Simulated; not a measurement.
**(C≡C)2 chain with direct metal-carbon ends, between Ni atomic chains**

Aim: how well does this molecule conduct, and through which levels?

Program: an electronic-structure code. Level of theory: DFT PBE, plane waves, PAW; relaxation of a junction, electrodes held but for their tips, in the first sound run; inputs show where later runs differ. Results are calculated unless marked as measured.

**1. The structure**

The cell holds 16 atoms: 12 Ni and 4 C. Its edges and angles: a = 7.000 Å, b = 7.000 Å, c = 31.780 Å, α = 90.0°, β = 90.0°, γ = 90.0°. Electrodes: Ni atomic chain; the apex atoms were set 7.800 Å apart; the free molecule is C#CC#C. Regions: lower lead, 6 atoms (6 Ni); bridge, 4 atoms (4 C); upper lead, 6 atoms (6 Ni). Vacuum lies along a and b. The structure is stacked along c, and the current runs across the ab planes.

**2. Relaxation of the scattering region**

The bridge and the electrodes' tips relax, while 8 atoms stay at the lead's spacing, so that the ends still repeat as a lead. A lower cutoff serves here, since only the geometry is wanted.

File input.yaml:

```yaml
crystal:
  lattice:
    - [7.0, 0.0, 0.0]
    - [0.0, 7.0, 0.0]
    - [0.0, 0.0, 31.7800785951]
  atoms:
    - { symbol: Ni, position: [0.500000228, 0.50000012, 0.0], spin: 1.0 }
    - { symbol: Ni, position: [0.500000228, 0.50000012, 0.068596432], spin: 1.0 }
    - { symbol: Ni, position: [0.500000228, 0.50000012, 0.137192864], spin: 1.0 }
    - { symbol: Ni, position: [0.500000228, 0.50000012, 0.205789296], spin: 1.0 }
    - { symbol: Ni, position: [0.500000228, 0.50000012, 0.274385728], spin: 1.0 }
    - { symbol: Ni, position: [0.500000228, 0.50000012, 0.34298216], spin: 1.0 }
    - { symbol: C, position: [0.500000038, 0.499999946, 0.403712029] }
    - { symbol: C, position: [0.499999911, 0.49999988, 0.441471984] }
    - { symbol: C, position: [0.499999772, 0.499999942, 0.489931585] }
    - { symbol: C, position: [0.499999905, 0.500000094, 0.527691539] }
    - { symbol: Ni, position: [0.500000228, 0.50000012, 0.588421408], spin: 1.0 }
    - { symbol: Ni, position: [0.500000228, 0.50000012, 0.65701784], spin: 1.0 }
    - { symbol: Ni, position: [0.500000228, 0.50000012, 0.725614272], spin: 1.0 }
    - { symbol: Ni, position: [0.500000228, 0.50000012, 0.794210704], spin: 1.0 }
    - { symbol: Ni, position: [0.500000228, 0.50000012, 0.862807136], spin: 1.0 }
    - { symbol: Ni, position: [0.500000228, 0.50000012, 0.931403568], spin: 1.0 }
magnetization:
  spin_polarized: true
kpoints:
  mp_grid: { grid: [1, 1, 1] }
scf:
  occupations: { method: fermi_dirac, width: 0.1 }
hamiltonian:
  xc: pbe
relax:
  constraints: [{ sites: [0, 1, 2, 3, 12, 13, 14, 15] }]
  f_tol: 0.07
  max_steps: 30
basis:
  ecutwfc: "340 eV"
```

Started as:

```bash
dft run input.yaml --threads 8 --pin off --max-ram 16384MiB --backend cpu --events-out ev --progress --plain --runs-dir out
```

Numbers of over 12 decimals in the logs are rounded to 6 here.

Output:

```text
Warning: the atoms were moved onto the symmetric positions of the space group found under crystal.symmetry.tolerance 1.0e-5 (fractional; no operation is sought that the atoms, as they stand in a round, miss by more than twice it, and no atom is moved by as much as it), and the run uses the moved positions. Before a round's move an operation carried an atom to 5.61e-6 Å from where it should land, the largest such dist [...]
Warning: basis.ecutwfc = 340 eV is below the records' recommended 420 eV, and the density's cutoff is lower with it unless basis.ecutrho_ratio is high enough to keep the records' density cutoff: compare with a run at a higher cutoff
Engine: dft, aarch64-unknown-linux-gnu
Pseudopotentials: kind: paw
Pseudopotential: Ni, paw, valence charge 18, recommended cutoff 420 eV (normal), Ni.paw
Pseudopotential: C, paw, valence charge 4, recommended cutoff 420 eV (normal), C.paw
Functional definition: PBE
  parameter kappa = 0.804
  parameter beta = 0.066725
  exchange = pbe_x(kappa = kappa, mu = beta*pi^2/3)
  correlation = pbe_c(beta = beta)
Crystal: 16 atoms, lattice volume = 1557.224 Å³
Basis set: ecut = 340 eV, 22203 PW (Γ), exchange–correlation on 90×90×384 points (8 copies of the dense FFT grid, shifted against one another)
Bands: 147, of which v1, the nominal top of the filled ones, is band 116 counted from 1 (115 counted from 0)
Symmetry: 16 space group operations
Space group: P4/mmm (ITA 123), of the structure as read, at distance tolerance 1.2e-4 Å
Magnetic group: BNS 123.339 (UNI 999), of the structure as read, at distance tolerance 1.2e-4 Å
k-points: 1
Non-local potential: Ni, projectors of the file, l = 0: 3, l = 1: 2, l = 2: 3, l = 3: 1
Non-local potential: C, projectors of the file, l = 0: 2, l = 1: 2, l = 2: 1
PAW form: soft (Blöchl's): semilocal exchange-correlation on the pseudo side does not see the compensation charge
PAW one-centre angular grid: Ni, 590 points (default); XC on 64 Gauss nodes
PAW one-centre angular grid: C, 110 points (default); XC on 64 Gauss nodes
Initial density: superposition of atomic densities (neutral atoms: chi_scale 0, normalization atom)
Starting moments: Σ|m| = 12 μB on 12 of 16 sites
Initial wavefunctions: pseudopotential atomic-orbital guess
Functional: x = pbe(κ = 0.804, μ = 0.219515), c = pbe(β = 0.066725)
SCF iter   1: F=—  HF=-71033.218750 eV  |F-HF|=—  |Δ(HF+E_count)|=         —  Δρ=3.42e-2 (↑3.42e-2 ↓1.74e-2)  dr2=4.25e1  dr2_m=2.74e0  M=15.186 μB ∫|m|=15.308 μB  β_m=0.30  ethr=3.10e-3  ⟨swp⟩=7.0  Hψ=1260  notcnv=0
Mixer restart at iter 1: flushing history
preconditioner: auto → LDOS  [metal: Δε(μ)=0.012 eV  Ē_g=5.099 eV  σ=0.100 eV  W_gap=0.03  n_scr=184 (ndim 8)  ℏωp=11.0 eV  f_vac=0.682  D(μ)=47.90/eV (n_scr^D=362)]
spin=Collinear: LDOS preconditioning applied to the charge; magnetization (m = ρ↑ − ρ↓) channel mixes plain (no charge-response kernel on spin).
SCF iter   2: F=—  HF=-71034.267020 eV  |F-HF|=—  |Δ(HF+E_count)|=    1.05e0  Δρ=1.92e-2 (↑1.92e-2 ↓1.17e-2)  dr2=1.36e1  dr2_m=1.82e0  M=15.647 μB ∫|m|=15.775 μB  β_m=0.49  ethr=3.10e-3  ⟨swp⟩=3.0  Hψ=538  notcnv=0  defer=18
SCF iter   3: F=—  HF=-71039.555357 eV  |F-HF|=—  |Δ(HF+E_count)|=    5.29e0  Δρ=5.26e-3 (↑4.56e-3 ↓5.26e-3)  dr2=9.61e-1  dr2_m=8.62e-2  M=15.223 μB ∫|m|=15.518 μB  β_m=0.52  ethr=3.10e-3  ⟨swp⟩=3.0  Hψ=546  notcnv=0  defer=18
SCF iter   4: F=—  HF=-71040.701466 eV  |F-HF|=—  |Δ(HF+E_count)|=    1.15e0  Δρ=3.70e-3 (↑1.10e-3 ↓3.70e-3)  dr2=4.46e-1  dr2_m=5.11e-2  M=14.995 μB ∫|m|=15.379 μB  β_m=0.76  ethr=4.14e-4  ⟨swp⟩=3.0  Hψ=508  notcnv=0  defer=23
SCF iter   5: F=—  HF=-71041.139359 eV  |F-HF|=—  |Δ(HF+E_count)|=   4.38e-1  Δρ=2.82e-3 (↑9.36e-4 ↓2.82e-3)  dr2=1.51e-1  dr2_m=2.60e-2  M=14.424 μB ∫|m|=14.924 μB  β_m=0.84  ethr=1.92e-4  ⟨swp⟩=2.5  Hψ=470  notcnv=0  defer=23
SCF iter   6: F=—  HF=-71041.239430 eV  |F-HF|=—  |Δ(HF+E_count)|=         —  Δρ=1.08e-3 (↑6.33e-4 ↓1.08e-3)  dr2=2.67e-2  dr2_m=7.87e-3  M=14.273 μB ∫|m|=14.806 μB  β_m=0.84  ethr=6.49e-5  ⟨swp⟩=2.0  Hψ=503  notcnv=0  defer=26
SCF iter   7: F=—  HF=-71041.248429 eV  |F-HF|=—  |Δ(HF+E_count)|=         —  Δρ=9.22e-4 (↑4.32e-4 ↓9.22e-4)  dr2=1.80e-2  dr2_m=3.71e-3  M=14.181 μB ∫|m|=14.727 μB  β_m=0.84  ethr=1.15e-5  ⟨swp⟩=2.0  Hψ=435  notcnv=0  defer=27
SCF iter   8: F=—  HF=-71041.250197 eV  |F-HF|=—  |Δ(HF+E_count)|=   1.77e-3  Δρ=7.14e-4 (↑4.44e-4 ↓7.14e-4)  dr2=2.07e-2  dr2_m=6.37e-4  M=14.205 μB ∫|m|=14.754 μB  β_m=0.66  ethr=7.76e-6  ⟨swp⟩=2.0  Hψ=497  notcnv=0  defer=28
SCF iter   9: F=—  HF=-71041.246860 eV  |F-HF|=—  |Δ(HF+E_count)|=   3.34e-3  Δρ=2.03e-4 (↑1.15e-4 ↓2.03e-4)  dr2=5.37e-4  dr2_m=2.66e-4  M=14.184 μB ∫|m|=14.734 μB  β_m=0.80  ethr=7.76e-6  ⟨swp⟩=2.5  Hψ=434  notcnv=0  defer=27
SCF iter  10: F=—  HF=-71041.247178 eV  |F-HF|=—  |Δ(HF+E_count)|=   3.18e-4  Δρ=1.91e-4 (↑5.52e-5 ↓1.91e-4)  dr2=4.48e-4  dr2_m=1.18e-4  M=14.177 μB ∫|m|=14.730 μB  β_m=0.72  ethr=2.31e-7  ⟨swp⟩=2.0  Hψ=525  notcnv=0  defer=27
SCF iter  11: F=—  HF=-71041.247195 eV  |F-HF|=—  |Δ(HF+E_count)|=   1.77e-5  Δρ=7.80e-5 (↑1.86e-5 ↓7.80e-5)  dr2=2.15e-5  dr2_m=2.48e-5  M=14.175 μB ∫|m|=14.730 μB  β_m=0.86  ethr=1.93e-7  ⟨swp⟩=2.0  Hψ=433  notcnv=0  defer=27
SCF iter  12: F=—  HF=-71041.247245 eV  |F-HF|=—  |Δ(HF+E_count)|=   4.97e-5  Δρ=8.27e-5 (↑1.24e-5 ↓8.27e-5)  dr2=2.56e-5  dr2_m=2.38e-5  M=14.175 μB ∫|m|=14.730 μB  β_m=0.86  ethr=9.26e-9  ⟨swp⟩=2.0  Hψ=484  notcnv=0  defer=27
SCF iter  13: F=-71041.247287 eV  HF=-71041.247308 eV  |F-HF|=2.01e-5  |Δ(HF+E_count)|=   6.24e-5  Δρ=9.91e-5 (↑7.49e-6 ↓9.91e-5)  dr2=6.53e-5  dr2_m=3.45e-5  M=14.175 μB ∫|m|=14.732 μB  ethr=9.26e-9  ⟨swp⟩=1.5  Hψ=810  notcnv=0
SCF 1 converged in 13 iterations: F = -71041.247287 eV  dr2 = 6.53e-5
  greatest PAW one-centre occupation: 1.002 electrons in one spin orbital (limit 2), on the Ni atom at site 12 (counted from 0), in its partial waves of l = 1
relax step   1: F+E_penalty+E_count = -71041.24728738 eV  Δ(F+E_penalty+E_count) = +0.000e0 eV  max|allowed force component| = 9.252e0 eV/Å  Δτ_max = 0.0000 Å  (13 SCF iters, dr2 threshold 1.00e-4 eV, accepted)
Initial density: handed on by an earlier stage of this run
Starting moments: Σ|m| = 12 μB on 12 of 16 sites; this step starts from the density that it was given
Initial wavefunctions: those handed on with the density
iter 1 solved again at ethr=1.25e-3 eV; its pass at ethr=3.10e-3 eV (dr2=2.90e0 eV) is discarded
[...]
SCF iter   7: F=—  HF=-71042.233800 eV  |F-HF|=—  |Δ(HF+E_count)|=   1.41e-4  Δρ=1.41e-4 (↑3.74e-5 ↓1.41e-4)  dr2=2.11e-4  dr2_m=6.34e-5  M=14.243 μB ∫|m|=14.792 μB  β_m=0.90  ethr=1.61e-7  ⟨swp⟩=2.0  Hψ=507  notcnv=0  defer=23
SCF iter   8: F=—  HF=-71042.233949 eV  |F-HF|=—  |Δ(HF+E_count)|=   1.49e-4  Δρ=8.41e-5 (↑2.39e-5 ↓8.41e-5)  dr2=6.78e-5  dr2_m=2.27e-5  M=14.245 μB ∫|m|=14.796 μB  β_m=0.95  ethr=9.08e-8  ⟨swp⟩=2.0  Hψ=495  notcnv=0  defer=23
SCF iter   9: F=—  HF=-71042.234015 eV  |F-HF|=—  |Δ(HF+E_count)|=   6.59e-5  Δρ=9.90e-5 (↑3.17e-5 ↓9.90e-5)  dr2=2.30e-4  dr2_m=2.46e-5  M=14.249 μB ∫|m|=14.801 μB  β_m=0.88  ethr=2.92e-8  ⟨swp⟩=2.5  Hψ=533  notcnv=0  defer=23
SCF iter  10: F=—  HF=-71042.234012 eV  |F-HF|=—  |Δ(HF+E_count)|=   2.80e-6  Δρ=9.34e-5 (↑1.30e-5 ↓9.34e-5)  dr2=1.90e-4  dr2_m=2.50e-5  M=14.247 μB ∫|m|=14.799 μB  β_m=0.89  ethr=2.92e-8  ⟨swp⟩=2.0  Hψ=443  notcnv=0  defer=23
SCF iter  11: F=-71042.233938 eV  HF=-71042.234014 eV  |F-HF|=7.58e-5  |Δ(HF+E_count)|=   1.58e-6  Δρ=7.06e-5 (↑7.54e-6 ↓7.06e-5)  dr2=8.35e-5  dr2_m=1.57e-5  M=14.248 μB ∫|m|=14.801 μB  ethr=2.92e-8  ⟨swp⟩=2.0  Hψ=851  notcnv=0
SCF 3 converged in 11 iterations: F = -71042.233938 eV  dr2 = 8.35e-5
relax step   3: F+E_penalty+E_count = -71042.23393813 eV  Δ(F+E_penalty+E_count) = -1.796e-1 eV  max|allowed force component| = 2.056e0 eV/Å  Δτ_max = 0.1114 Å  (11 SCF iters, dr2 threshold 1.00e-4 eV, accepted)
[...]
relax step   4: F+E_penalty+E_count = -71042.32051223 eV  Δ(F+E_penalty+E_count) = -8.657e-2 eV  max|allowed force component| = 3.342e-1 eV/Å  Δτ_max = 0.0384 Å  (8 SCF iters, dr2 threshold 1.00e-4 eV, accepted)
[...]
relax step   5: F+E_penalty+E_count = -71042.32289630 eV  Δ(F+E_penalty+E_count) = -2.384e-3 eV  max|allowed force component| = 3.135e-2 eV/Å  Δτ_max = 0.0059 Å  (8 SCF iters, dr2 threshold 6.98e-6 eV, accepted)
iter 1 solved again at ethr=3.11e-11 eV; its pass at ethr=3.10e-3 eV (dr2=7.22e-8 eV) is discarded
SCF iter   1: F=—  HF=-71042.322902 eV  |F-HF|=—  |Δ(HF+E_count)|=         —  Δρ=3.05e-6 (↑1.21e-6 ↓3.05e-6)  dr2=7.24e-8  dr2_m=3.36e-8  M=14.210 μB ∫|m|=14.766 μB  β_m=0.65  ethr=3.11e-11  ⟨swp⟩=1.0  Hψ=696  notcnv=0  defer=23
spin=Collinear: LDOS preconditioning applied to the charge; magnetization (m = ρ↑ − ρ↓) channel mixes plain (no charge-response kernel on spin).
SCF iter   2: F=—  HF=-71042.322903 eV  |F-HF|=—  |Δ(HF+E_count)|=   3.38e-8  Δρ=2.45e-6 (↑8.87e-7 ↓2.45e-6)  dr2=3.18e-8  dr2_m=2.45e-8  M=14.210 μB ∫|m|=14.766 μB  β_m=0.65  ethr=3.11e-11  ⟨swp⟩=2.5  Hψ=461  notcnv=0  defer=23
SCF iter   3: F=—  HF=-71042.322903 eV  |F-HF|=—  |Δ(HF+E_count)|=   2.07e-8  Δρ=2.02e-6 (↑5.03e-7 ↓2.02e-6)  dr2=1.43e-8  dr2_m=1.64e-8  M=14.210 μB ∫|m|=14.766 μB  β_m=0.82  ethr=1.37e-11  ⟨swp⟩=2.0  Hψ=460  notcnv=0  defer=23
SCF iter   4: F=—  HF=-71042.322903 eV  |F-HF|=—  |Δ(HF+E_count)|=   6.68e-8  Δρ=2.75e-6 (↑7.02e-7 ↓2.75e-6)  dr2=1.43e-7  dr2_m=2.27e-8  M=14.210 μB ∫|m|=14.766 μB  β_m=0.71  ethr=6.18e-12  ⟨swp⟩=2.5  Hψ=543  notcnv=0  defer=23
SCF iter   5: F=-71042.322903 eV  HF=-71042.322903 eV  |F-HF|=8.52e-8  |Δ(HF+E_count)|=   3.91e-9  Δρ=1.58e-6 (↑1.78e-7 ↓1.58e-6)  dr2=8.94e-8  dr2_m=7.74e-9  M=14.210 μB ∫|m|=14.766 μB  ethr=6.18e-12  ⟨swp⟩=1.0  Hψ=832  notcnv=0
SCF 6 converged in 5 iterations: F = -71042.322903 eV  dr2 = 8.94e-8
  greatest PAW one-centre occupation: 1.002 electrons in one spin orbital (limit 2), on the Ni atom at site 1 (counted from 0), in its partial waves of l = 1
relax step   6: F+E_penalty+E_count = -71042.32290252 eV  Δ(F+E_penalty+E_count) = -6.216e-6 eV  max|allowed force component| = 3.137e-2 eV/Å  Δτ_max = 0.0000 Å  (5 SCF iters, accepted)
NSCF: frozen V_eff on 1 k-points
the band table was solved once a step of the walk had ended and its energy, with any forces and stress, was formed, with the checks that follow a solve (1299 applications of the Hamiltonian). They found nothing against the state; the energy, forces and stress were not computed again (output.eigenvalues in the input reference)
SCF converged after 5 iterations
Magnetization: 14.2103 μB (123.1051 up, 108.8949 down)
Absolute magnetization: 14.7674 μB (∫|ρ↑−ρ↓|, with the PAW one-centre terms)
Spin contamination: 0.1557 ħ² per cell (⟨S²⟩ above its minimum at these occupations)
Per-site moments (μB) at R_I (Å): [(1.093099, 0.899250), (1.084746, 0.899250), (1.119159, 0.899250), (1.066640, 0.899250), (1.135520, 0.933643), (0.985632, 0.743344), (0.048492, 0.521592), (0.033296, 0.521592), (0.033296, 0.521592), (0.048492, 0.521592), (0.985632, 0.743344), (1.135520, 0.933643), (1.066640, 0.899250), (1.119159, 0.899250), (1.084746, 0.899250), (1.093099, 0.899250)]
Free energy (F): -71042.322903 eV
Harris-Foulkes:  -71042.322903 eV  (|F-HF|=8.52e-8)
Internal energy: -71041.088617 eV  (E = F + TS)
E sigma→0 (E₀):  -71041.705760 eV
Entropy (-TS):   -1.234286 eV (-77.143 meV/atom)
Fermi energy:    -2.961790 eV
--- Per-component energies (eV) ---
  E_band       = -7959.488518
  E_kinetic    = 3705.322138
  E_local      = -102894.199550  (includes V_loc(G=0)·N_el)
  E_nonlocal   = 7871.674675
  E_hartree    = 45676.088007
  E_xc         = -1151.809814
  E_vxc        = -1469.327822  (∫ρ·V_xc dr)
  E_paw        = -20058.133805  (= ΣΔE_a)
  E_vpaw       = -6525.115249  (= ΣTr[D̂ρ^β])
  E_aug_tail   = -0.002066  (compensation charges beyond the density's cutoff)
  E_ewald      = -4190.028200
  E_smearing   = -1.234286  (= −TS)
  E_closure    = 0.000000  (closes the sum)
  Σ components = -71042.322903   (vs F -71042.322903, Δ=0.00e0)
--- Forces (eV/Å), atoms counted from 1 ---
  atom   1  Ni     0.00000000     0.00000000     0.03597279
  atom   2  Ni    -0.00000000    -0.00000000     0.01873675
  atom   3  Ni    -0.00000000     0.00000000     0.06344693
  atom   4  Ni     0.00000000     0.00000000     0.28378509
  atom   5  Ni    -0.00000000    -0.00000000    -0.03136763
  atom   6  Ni    -0.00000000     0.00000000     0.01997834
  atom   7  C      0.00000000     0.00000000     0.00158600
  atom   8  C      0.00000000    -0.00000000     0.01728100
  atom   9  C      0.00000000     0.00000000    -0.01728100
  atom  10  C      0.00000000    -0.00000000    -0.00158600
  atom  11  Ni    -0.00000000     0.00000000    -0.01997834
  atom  12  Ni    -0.00000000     0.00000000     0.03136763
  atom  13  Ni     0.00000000    -0.00000000    -0.28378509
  atom  14  Ni    -0.00000000     0.00000000    -0.06344693
  atom  15  Ni    -0.00000000     0.00000000    -0.01873675
  atom  16  Ni     0.00000000     0.00000000    -0.03597279
  max |Σ_I F_I| component: 3.47e-17 eV/Å
--- Band table (eV) ---
  k-point 0 ↑: bands = [... 112 lower, -3.9152, -3.9010, -3.8458, -3.8458, -3.7711, -3.7417, -3.7047, -3.7047, ... 27 higher]
  k-point 0 ↓: bands = [... 112 lower, -2.8891, -2.8818, -2.7497, -2.7074, -2.6295, -2.6295, -2.6126, -2.6126, ... 27 higher]
--- Relaxed structure (6 steps of the walk, 6 accepted, 0 SCFs on fresh bases) ---
  F+E_penalty+E_count = -71042.32290252 eV   max|allowed force component| = 3.137e-2 eV/Å
  atoms:
    - { symbol: Ni, position: [0.5, 0.5, 6.249998218618713e-11] }
    - { symbol: Ni, position: [0.5, 0.5, 0.068596] }
    - { symbol: Ni, position: [0.5, 0.5, 0.137193] }
    - { symbol: Ni, position: [0.5, 0.5, 0.205789] }
    - { symbol: Ni, position: [0.5, 0.5, 0.277009] }
    - { symbol: Ni, position: [0.5, 0.5, 0.348257] }
    - { symbol: C, position: [0.5, 0.5, 0.404961] }
    - { symbol: C, position: [0.5, 0.5, 0.444748] }
    - { symbol: C, position: [0.5, 0.5, 0.486655] }
    - { symbol: C, position: [0.5, 0.500000, 0.526443] }
    - { symbol: Ni, position: [0.5, 0.5, 0.583147] }
    - { symbol: Ni, position: [0.5, 0.5, 0.654394] }
    - { symbol: Ni, position: [0.5, 0.5, 0.725614] }
    - { symbol: Ni, position: [0.5, 0.5, 0.794211] }
    - { symbol: Ni, position: [0.5, 0.5, 0.862807] }
    - { symbol: Ni, position: [0.5, 0.5, 0.931404] }
```

Elapsed: 49 s, on 8 threads of Arm Neoverse V2, shared host; peak memory 1.5 GiB.

The steps of the relaxation:

```csv
step,energy less that of the first step (eV),largest force component (eV/Å)
1,0.0000,9.2520
2,-0.8070,3.8859
3,-0.9867,2.0565
4,-1.0732,0.3342
5,-1.0756,0.0313
6,-1.0756,0.0314
```

The run keeps the 16 symmetry operations that it works with, so distortions that break them were not tested.

The atoms that moved most (Å):

```csv
atom,dx,dy,dz,length
Ni6,0.000,0.000,0.168,0.168
Ni11,0.000,0.000,-0.168,0.168
C9,0.000,0.000,-0.104,0.104
C8,0.000,0.000,0.104,0.104
Ni5,0.000,0.000,0.083,0.083
Ni12,0.000,0.000,-0.083,0.083
C7,0.000,0.000,0.040,0.040
C10,0.000,0.000,-0.040,0.040
```

This step gave:

```
energy at zero smearing : -71041.7058 eV
total moment            : 14.21 μB
absolute moment         : 14.77 μB
```

Site moment by atom:

```csv
atom,site moment (μB)
Ni1,1.09
Ni2,1.08
Ni3,1.12
Ni4,1.07
Ni5,1.14
Ni6,0.99
C7,0.05
C8,0.03
C9,0.03
C10,0.05
Ni11,0.99
Ni12,1.14
Ni13,1.07
Ni14,1.12
Ni15,1.08
Ni16,1.09
```

The largest force component on a free atom ends at 0.031 eV/Å, under the limit of 0.07. The apex atoms end 7.46 Å apart, and their nearest bridge atoms lie at 1.80 Å (Ni–C) and 1.80 Å (Ni–C).

[end of part 1 of 3]

[Logs are printed without paths, hosts, clocks, repeated set-up lines and the standing remarks that a program may print on its own settings, such as how far it seeks lower states.]

[Hosts, paths, dates, database ids (printed as entryN), source tags and the programs' standing remarks are cut or masked in the printed files.]
